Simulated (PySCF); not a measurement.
Gas-phase reaction: i-Si4H10 → 2 SiH3 + 2 SiH2

Method: PySCF energies plus ideal-gas RRHO corrections (1 bar). † marks an energy on the PBE0/def2-TZVP geometry and frequencies. MP2 freezes the core. Open shells (unrestricted): SiH3 (multiplicity 2); the rest are closed-shell singlets. MP2 isn't extrapolated to the basis-set limit.

MP2/def2-TZVPP† gives ΔH°(298 K) = 799 kJ.

What do PBE/def2-TZVP†, HF/def2-TZVP†, MP2/def2-SVP† give?

PBE/def2-TZVP†: 785 kJ; HF/def2-TZVP†: 637 kJ; MP2/def2-SVP†: 769 kJ. For scale, ΔH°(298 K) is 799 kJ at this level, 777 kJ at ωB97M-V/def2-TZVP†, and runs from 636 to 894 kJ over the 17 levels computed.
